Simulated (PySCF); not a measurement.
Gas-phase reaction: 2 CO + 2 NO → 2 CO2 + N2

Computed with PySCF and rigid-rotor harmonic-oscillator thermochemistry at 1 bar. Table values come from the NASA 1993 polynomials. † marks an energy on the PBE0/def2-TZVP geometry and frequencies. CCSD(T) freezes the core. Open shells (unrestricted): NO (multiplicity 2); the rest are closed-shell singlets. Spin-orbit splitting is ignored; it lowers the true energy and changes the entropy of NO. CCSD(T) isn't extrapolated to the basis-set limit.

```tsv
level	ΔH°(298 K), kJ
table	-748.5
BLYP/def2-TZVP†	-748.9
CCSD(T)/def2-TZVPP†	-729.2
PBE0/def2-QZVP†	___
PBE0/def2-SVP†	___
r2SCAN/def2-TZVP†	___
ωB97X-V/def2-TZVP†	-735.5
```

### Question
Some entries are withheld; supply them.

### Answer

- PBE0/def2-QZVP†, ΔH°(298 K), kJ: -779.5
- PBE0/def2-SVP†, ΔH°(298 K), kJ: -790.4
- r2SCAN/def2-TZVP†, ΔH°(298 K), kJ: -795.2
